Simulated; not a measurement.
# G0W0 on several functionals: BaSrYSbO6 (F-43m)

One-shot GW is not self-consistent; how far does the start matter for BaSrYSbO6 (F-43m)?

Calculated with an electronic-structure code; G0W0 on several functionals, plane waves, PAW.

### 1. Set-up

It takes space group F-43m (No. 216, cubic). Conventional cell: a = 8.465 Å, b = 8.465 Å, c = 8.465 Å, α = 90.00°, β = 90.00°, γ = 90.00°. Ba has 12 O at 2.99 Å nearest. Nearest to Sr lie 12 O at 2.99 Å. Nearest to Y lie 6 O at 2.23 Å. Nearest to Sb lie 6 O at 2.01 Å. O has 1 Sb at 2.01 Å and 1 Y at 2.23 Å and 2 Sr at 2.99 Å and 2 Ba at 2.99 Å nearest. Farther neighbours and most contacts between anions are not listed.

The cell and positions are those that the Materials Project relaxed with its own functionals (PBE, PBE+U or r2SCAN), kept fixed. Spin-orbit coupling is left out unless a step names it.

### 2. G0W0 on PBE

Now the one-shot GW correction: screening in the RPA, then the self-energy of the levels asked for. This step takes PAW set soft_1 files.

This step: G0W0 on PBE, plane waves, PAW; PAW set soft_1.

The input, input.yaml:

```yaml
crystal:
  lattice:
    - [0.0, 4.23260211, 4.23260211]
    - [4.23260211, 0.0, 4.23260211]
    - [4.23260211, 4.23260211, 0.0]
  atoms:
    - { symbol: Ba, position: [0.25, 0.25, 0.25] }
    - { symbol: Sr, position: [0.75, 0.75, 0.75] }
    - { symbol: "Y", position: [0.5, 0.5, 0.5] }
    - { symbol: Sb, position: [0.0, 0.0, 0.0] }
    - { symbol: O, position: [0.76308336, 0.23691664, 0.23691664] }
    - { symbol: O, position: [0.23691664, 0.76308336, 0.76308336] }
    - { symbol: O, position: [0.76308336, 0.76308336, 0.23691664] }
    - { symbol: O, position: [0.23691664, 0.23691664, 0.76308336] }
    - { symbol: O, position: [0.23691664, 0.76308336, 0.23691664] }
    - { symbol: O, position: [0.76308336, 0.23691664, 0.76308336] }
kpoints:
  mp_grid: { grid: [4, 4, 4] }
hamiltonian:
  xc: pbe
  pseudopotentials: { kind: paw, paw: { folder: soft_1 } }
scf:
  occupations: { method: fixed }
gw:
  n_empty_bands: 831
  ecut_chi: 180.0
  qp_bands: [v3, c3]
  qp_kpoints: band_edges
  screening: { model: contour_deformation }
```

Command:

```sh
$ dft run input.yaml --threads 2 --pin off --max-ram 92160MiB --backend cuda --events-out ev --progress --plain --runs-dir out --devices 1 --max-vram 13GiB
```

Numbers of over 12 decimals in the logs are rounded to 6 here.

Output:

```text
GPUs: using 1 of 1 available (devices: 1).
Engine: dft, x86_64-unknown-linux-gnu
Pseudopotentials: kind: paw
Pseudopotential: Ba, paw, valence charge 10, recommended cutoff 420 eV (normal), soft_1/Ba.paw
Pseudopotential: Sr, paw, valence charge 10, recommended cutoff 420 eV (normal), soft_1/Sr.paw
Pseudopotential: Y, paw, valence charge 11, recommended cutoff 420 eV (normal), soft_1/Y.paw
Pseudopotential: Sb, paw, valence charge 15, recommended cutoff 420 eV (normal), soft_1/Sb.paw
Pseudopotential: O, paw, valence charge 6, recommended cutoff 420 eV (normal), soft_1/O.paw
Functional definition: PBE
  parameter kappa = 0.804
  parameter beta = 0.066725
  exchange = pbe_x(kappa = kappa, mu = beta*pi^2/3)
  correlation = pbe_c(beta = beta)
device memory: the entry about to start is reckoned to put 2.5 GiB on a device that reports 63.0 GiB free (of which the cap on the GPU budget leaves the run 13.0 GiB)
GPU FFT provider: cuFFT
GPU libraries: cuBLAS 13.8.2, cuFFT 12.4.0, cuSOLVER 12.3.4
Crystal: 10 atoms, lattice volume = 151.653 Å³
Basis set: ecut = 420 eV, 2975 PW (Γ)
Bands: 51, of which v1, the nominal top of the filled ones, is band 41 counted from 1 (40 counted from 0)
Symmetry: 24 space group operations
Space group: F-43m (ITA 216), of the structure as read, at distance tolerance 5.3e-5 Å
k-points: 8 of 64 (time reversal used)
Non-local potential: Ba, projectors of the file, l = 0: 3, l = 1: 2, l = 2: 2, l = 3: 2
Non-local potential: Sr, projectors of the file, l = 0: 3, l = 1: 2, l = 2: 2
Non-local potential: Y, projectors of the file, l = 0: 3, l = 1: 2, l = 2: 2, l = 3: 1
Non-local potential: Sb, projectors of the file, l = 0: 2, l = 1: 2, l = 2: 2, l = 3: 1
Non-local potential: O, projectors of the file, l = 0: 2, l = 1: 2, l = 2: 1
PAW form: soft (Blöchl's): semilocal exchange-correlation on the pseudo side does not see the compensation charge
PAW one-centre angular grid: Ba, 194 points (default); XC on 64 Gauss nodes
PAW one-centre angular grid: Sr, 110 points (default); XC on 64 Gauss nodes
PAW one-centre angular grid: Y, 590 points (default); XC on 64 Gauss nodes
PAW one-centre angular grid: Sb, 590 points (default); XC on 64 Gauss nodes
PAW one-centre angular grid: O, 110 points (default); XC on 64 Gauss nodes
Initial density: superposition of atomic densities (chi_scale 0.1, normalization cell, long waves kept (reshape's long-wave potential 0.01 eV rms))
Initial wavefunctions: pseudopotential atomic-orbital guess
GPU buffer pool allocated for 91125 grid points (all kernels)
GPU transforms: local potential and band sums: pruned to the plane-wave sphere, on 45×45×45
Functional: x = pbe(κ = 0.804, μ = 0.219515), c = pbe(β = 0.066725)
SCF iter   1: F=—  HF=-23246.206037 eV  |F-HF|=—  |Δ(HF+E_count)|=         —  Δρ=5.92e-2  dr2=1.09e1  ethr=3.10e-3  ⟨swp⟩=5.8  Hψ=1574  notcnv=0  defer=47
preconditioner: auto → Resta (q_TF=auto, 2.463 Å⁻¹)  ε∞=3.6  [insulator: Δε(μ)=3.391 eV  Ē_g=16.287 eV  n_scr=50 (ndim 8)  ℏωp=26.3 eV  f_vac=0.000  ε∞_Penn≈3.6]
SCF iter   2: F=—  HF=-23243.707458 eV  |F-HF|=—  |Δ(HF+E_count)|=    2.50e0  Δρ=2.85e-2  dr2=1.94e0  ethr=3.10e-3  ⟨swp⟩=3.8  Hψ=772  notcnv=0  defer=52
SCF iter   3: F=—  HF=-23243.382047 eV  |F-HF|=—  |Δ(HF+E_count)|=   3.25e-1  Δρ=1.77e-2  dr2=3.31e-1  ethr=2.36e-3  ⟨swp⟩=3.1  Hψ=755  notcnv=0  defer=51
SCF iter   4: F=—  HF=-23243.332585 eV  |F-HF|=—  |Δ(HF+E_count)|=   4.95e-2  Δρ=4.84e-3  dr2=3.30e-2  ethr=4.03e-4  ⟨swp⟩=3.0  Hψ=637  notcnv=0  defer=55
SCF iter   5: F=—  HF=-23243.342841 eV  |F-HF|=—  |Δ(HF+E_count)|=   1.03e-2  Δρ=1.06e-3  dr2=2.11e-3  ethr=4.03e-5  ⟨swp⟩=3.6  Hψ=700  notcnv=0  defer=61
SCF iter   6: F=—  HF=-23243.343870 eV  |F-HF|=—  |Δ(HF+E_count)|=   1.03e-3  Δρ=2.10e-4  dr2=8.68e-5  ethr=2.58e-6  ⟨swp⟩=3.1  Hψ=584  notcnv=0  defer=61
SCF iter   7: F=—  HF=-23243.343933 eV  |F-HF|=—  |Δ(HF+E_count)|=   6.28e-5  Δρ=5.15e-5  dr2=6.04e-6  ethr=1.06e-7  ⟨swp⟩=2.0  Hψ=736  notcnv=0  defer=61
SCF iter   8: F=—  HF=-23243.343932 eV  |F-HF|=—  |Δ(HF+E_count)|=   1.91e-7  Δρ=1.26e-5  dr2=4.05e-7  ethr=7.37e-9  ⟨swp⟩=2.0  Hψ=671  notcnv=0  defer=61
SCF iter   9: F=-23243.343933 eV  HF=-23243.343933 eV  |F-HF|=1.75e-9  |Δ(HF+E_count)|=   8.95e-8  Δρ=2.75e-6  dr2=1.22e-8  ethr=1.22e-10  ⟨swp⟩=15.4  Hψ=2193  notcnv=0
SCF 1 converged in 9 iterations: F = -23243.343933 eV  dr2 = 1.22e-8
  greatest PAW one-centre occupation: 0.998 electrons in one spin orbital (limit 2), on the Sb atom at site 3 (counted from 0), in its partial waves of l = 2
device memory: the entry about to start is reckoned to put 3.1 GiB on a device that reports 66.4 GiB free (of which the cap on the GPU budget leaves the run 13.0 GiB)
NSCF: frozen V_eff on 8 k-points
the band table was solved once the SCF had ended and its energy, with any forces and stress, was formed, with the checks that follow a solve (1757 applications of the Hamiltonian). They found nothing against the state; the energy, forces and stress were not computed again (output.eigenvalues in the input reference)
device memory: the entry about to start is reckoned to put 6.8 GiB on a device that reports 67.0 GiB free (of which the cap on the GPU budget leaves the run 13.0 GiB)
NSCF: frozen V_eff on 8 k-points
G₀W₀ screening: q 1/8
[... further progress lines ...]
device memory: the entry about to start is reckoned to put 1.1 GiB on a device that reports 57.4 GiB free (of which the cap on the GPU budget leaves the run 13.0 GiB)
NSCF: frozen V_eff on 1 k-points
SCF converged after 9 iterations
Free energy (F): -23243.343933 eV
Harris-Foulkes:  -23243.343933 eV  (|F-HF|=1.75e-9)
Internal energy: -23243.343933 eV  (E = F + TS)
E sigma→0 (E₀):  -23243.343933 eV
Fermi energy:    8.825225 eV
--- Per-component energies (eV) ---
  E_band       = -300.636483
  E_kinetic    = 1888.245901
  E_local      = -5198.619784  (includes V_loc(G=0)·N_el)
  E_nonlocal   = 1059.898318
  E_hartree    = 1915.328703
  E_xc         = -1084.843129
  E_vxc        = -1134.427054  (∫ρ·V_xc dr)
  E_paw        = -16226.307296  (= ΣΔE_a)
  E_vpaw       = -746.397786  (= ΣTr[D̂ρ^β])
  E_aug_tail   = 0.004739  (compensation charges beyond the density's cutoff)
  E_ewald      = -5597.051384
  E_smearing   = -0.000000  (= −TS)
  E_closure    = -0.000000  (closes the sum)
  Σ components = -23243.343933   (vs F -23243.343933, Δ=0.00e0)
--- Band table (eV; the first three rows and the last of 8) ---
  k-point 0: bands = [... 37 lower, 8.1730, 8.8252, 8.8252, 8.8252, 12.3944, 13.6728, 13.6728, 14.1726, ... 6 higher]
  k-point 1: bands = [... 37 lower, 8.1534, 8.5543, 8.5543, 8.6850, 13.1920, 14.1248, 14.1248, 14.2793, ... 6 higher]
  k-point 2: bands = [... 37 lower, 8.1668, 8.3882, 8.3882, 8.4608, 14.0582, 14.4901, 14.4901, 14.4995, ... 6 higher]
  k-point 7: bands = [... 37 lower, 7.6462, 7.7392, 8.3670, 8.4428, 13.2605, 15.0683, 15.1449, 15.2472, ... 6 higher]
--- G₀W₀: contour deformation, 6 samples at zero and on the imaginary axis and 2 off it, 64 q-points, 831 empty bands' worth ---
  eigenvalues of the whole cell's RPA ε∞ on this k-mesh (on a slab, of 1 + 4πα/V) = 3.9352, 3.9352, 3.9352; static W/v taken at q = 0 is 0.254117
  bands read: the sum over 872 bands ends inside a degenerate multiplet in 2 slots, whose members it reads at an even weight; the widest, k=0: bands 871 to 873 (counted from 1) at 2/3 each
  gw.qp_kpoints: band_edges: 8 of 8 stored k-points solved, in 1 pass; an edge of the gap read off the rows below is read off those points alone
    ik  band        ε_KS         Σx   Σc(E_QP)       V_xc       Z   E_QP_lin       E_QP  E_QP is
     0    39      8.8252   -25.9130     4.5040   -20.5156  0.7498     7.9213     7.9319  root
     0    40      8.8252   -25.9130     4.5040   -20.5156  0.7498     7.9213     7.9319  root
     0    41      8.8252   -25.9130     4.5040   -20.5156  0.7498     7.9213     7.9319  root
     0    42     12.3944   -12.3275    -3.8586   -16.9758  0.8164    13.1882    13.1840  root
     0    43     13.6728    -6.0317    -4.1757   -10.8828  0.8396    14.3520    14.3482  root
     0    44     13.6728    -6.0317    -4.1757   -10.8828  0.8396    14.3520    14.3482  root
     1    39      8.5543   -25.3780     4.4639   -19.9804  0.7504     7.6086     7.6206  root
     1    40      8.5543   -25.3780     4.4639   -19.9804  0.7504     7.6086     7.6206  root
     1    41      8.6850   -25.7243     4.5205   -20.2885  0.7494     7.7583     7.7697  root
     1    42     13.1920   -13.7779    -3.9104   -18.6109  0.8044    14.1209    14.1145  root
     1    43     14.1248    -6.8079    -4.3651   -11.9518  0.8326    14.9091    14.9036  root
     1    44     14.1248    -6.8079    -4.3651   -11.9518  0.8326    14.9091    14.9036  root
     2    39      8.3882   -25.5106     4.3789   -20.2098  0.7516     7.4547     7.4663  root
     2    40      8.3882   -25.5106     4.3789   -20.2098  0.7516     7.4547     7.4663  root
     2    41      8.4608   -25.3934     4.5326   -19.9091  0.7487     7.4964     7.5092  root
     2    42     14.0582   -15.7468    -4.1923   -21.0812  0.7862    15.2127    15.2003  root
     2    43     14.4901    -8.4535    -4.6061   -13.9882  0.8196    15.4272    15.4187  root
     2    44     14.4901    -8.4535    -4.6061   -13.9882  0.8196    15.4272    15.4187  root
     3    39      8.3605   -25.1009     4.4567   -19.6847  0.7502     7.3879     7.4009  root
     3    40      8.3605   -25.1009     4.4567   -19.6847  0.7502     7.3879     7.4009  root
     3    41      8.7987   -25.8373     4.5014   -20.4359  0.7499     7.8879     7.8988  root
     3    42     13.1257   -14.5415    -3.9437   -19.4725  0.8019    14.1203    14.1129  root
     3    43     14.3741    -7.1260    -4.3061   -12.2227  0.8301    15.1704    15.1647  root
     3    44     14.3955    -7.4005    -4.1650   -12.3735  0.8275    15.2094    15.2035  root
[...]
6    43     14.9670    -9.2530    -4.8118   -15.0686  0.8086    15.9819    15.9708  root
     6    44     15.1616    -8.6177    -4.2539   -13.8247  0.8148    16.1240    16.1146  root
     7    39      7.7392   -25.0530     4.3499   -19.7491  0.7501     6.7720     6.7852  root
     7    40      8.3670   -25.1940     4.5162   -19.7159  0.7494     7.3920     7.4052  root
     7    41      8.4428   -25.2901     4.4629   -19.8771  0.7501     7.4801     7.4928  root
     7    42     13.2605   -15.6608    -4.0703   -20.8527  0.7972    14.3919    14.3820  root
     7    43     15.0683    -9.6240    -4.9228   -15.6250  0.8052    16.1599    16.1464  root
     7    44     15.1449    -9.7791    -4.8630   -15.6823  0.8035    16.1976    16.1851  root
```

Elapsed: 79 s, on 1 × NVIDIA H100 80GB HBM3 (shared by 6 runs) with 2 threads of AMD EPYC 7R13 (Zen 3), shared host; peak memory 2.6 GiB.

Reading the cycles: dr2 is the Hartree energy of the density residual (eV), the measure of convergence; HF is the Harris–Foulkes estimate of the energy, which meets the free energy F at convergence.

Numbers from this step:

* bands summed: 872
* RPA ε∞ on this mesh (eigenvalues): 3.935, 3.935, 3.935
* plane waves in the screening matrix: 869
* q-points in the mesh: 64
* G0W0 gap on the mesh: 5.252 eV
* k of the valence top: 0, 0, 0
* k of the conduction bottom: 0, 0, 0
* starting gap on the mesh: 3.569 eV
* Z at the valence top: 0.7498
* Z at the conduction bottom: 0.8164
* least direct G0W0 gap on the computed points: 5.252 eV

The gap on the mesh goes from 3.57 eV to 5.25 eV, a correction of +1.68 eV. Between the two edge states, bare exchange in place of the xc potential would open the gap by 10.05 eV, and correlation takes back 8.36 eV.

[end of part 1 of 2]

[Paths, hosts, dates, memory and timing lines, banners, echoed tables and standing remarks are left out of the program output.]

[Logs are printed without paths, hosts, clocks, repeated set-up lines and the standing remarks that a program may print on its own settings, such as how far it seeks lower states.]

[Runs of the session that timed out or met a known fault of the program may be left out.]

[Cells called generated may have been cut or substituted from an entry of the Crystallography Open Database or the Materials Project.]

[Hosts, paths, dates, database ids (printed as entryN), source tags and the programs' standing remarks are cut or masked in the printed files.]
